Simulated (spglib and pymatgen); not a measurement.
```
B2W
1.0
    3.01515     0.00000     0.00000
   -1.50757     2.61120     0.00000
    0.00000     0.00000    13.95671
B W
8 4
Direct
  0.33333   0.66667   0.52328
  0.66667   0.33333   0.47672
  0.66667   0.33333   0.02328
  0.33333   0.66667   0.97672
  0.00000   0.00000   0.25000
  0.00000   0.00000   0.75000
  0.66667   0.33333   0.25000
  0.33333   0.66667   0.75000
  0.33333   0.66667   0.13558
  0.66667   0.33333   0.86442
  0.66667   0.33333   0.63558
  0.33333   0.66667   0.36442
```

Q: Give the reciprocal lattice vectors (with 2π) and the volume of the Brillouin zone.

A: rows in 1/Å:
```
2.0839  1.2031  0.0000
0.0000  2.4062  0.0000
0.0000  0.0000  0.4502
```

Zone volume 2.257 Å⁻³.

Q: How many irreducible k-points remain of a Γ-centred 18×18×4 mesh, with time reversal?

A: 111 of 1296.

Structure: Materials Project mp-569803, relaxed with DFT. Analysis: spglib and pymatgen, 0.01 Å.
